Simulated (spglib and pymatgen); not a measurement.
## Li3Ag structure problem

A powder of Li3Ag is cubic.

Simulated powder pattern, Cu Kα1, λ = 1.54056 Å (kinematic, ideal powder, no thermal factors, no anomalous dispersion; the 18 strongest lines at most, above 1 %, up to 2θ = 90°):

| 2θ (°) | I/Imax (%) |
|---|---|
| 24.05 | 100 |
| 27.84 | 52 |
| 39.78 | 56 |
| 47.02 | 48 |
| 49.25 | 14 |
| 57.52 | 9.0 |
| 63.24 | 19 |
| 65.08 | 17 |
| 72.21 | 18 |
| 77.37 | 14 |
| 85.75 | 5.6 |

Question: What lattice and cell parameters give these lines?

Answer: With 1/d² = (h² + k² + l²)/a², the values of sin²θ stand in the ratios 3 : 4 : 8 : 11 : 12 : 16 : 19 : 20 : 24 : 27 : 32. Centring F, a = 6.404 Å, b = 6.404 Å, c = 6.404 Å, α = 90.00°, β = 90.00°, γ = 90.00°. Lines: 24.05° (111), 27.84° (200), 39.78° (220), 47.02° (311), 49.25° (222), 57.52° (400), 63.24° (331), 65.08° (420), 72.21° (422), 77.37° (511)+(333), 85.75° (440). The structure behind the pattern has space group Fm-3m (No. 225); the lines alone need not fix it.

Structure: Materials Project mp-865875, relaxed with DFT. By spglib and pymatgen, symprec 0.01 Å.
